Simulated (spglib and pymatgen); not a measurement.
```
HfV2
1.0
    0.00000     3.64467     3.64467
    3.64467     0.00000     3.64467
    3.64467     3.64467     0.00000
Hf V
2 4
Direct
  0.00000   0.00000   0.00000
  0.25000   0.25000   0.25000
  0.62500   0.62500   0.62500
  0.12500   0.62500   0.62500
  0.62500   0.62500   0.12500
  0.62500   0.12500   0.62500
```

Problem. Give the reciprocal lattice vectors (with 2π) and the volume of the Brillouin zone.

Solution. rows in 1/Å:
```
-0.8620   0.8620   0.8620
 0.8620  -0.8620   0.8620
 0.8620   0.8620  -0.8620
```

Zone volume 2.562 Å⁻³.

Problem. How many irreducible k-points remain of a Γ-centred 10×10×10 mesh, with time reversal?

Solution. 47 of 1000.

Coordinates from mp-1043 of the Materials Project (computed, not measured). (spglib and pymatgen; tolerance 0.01 Å.)
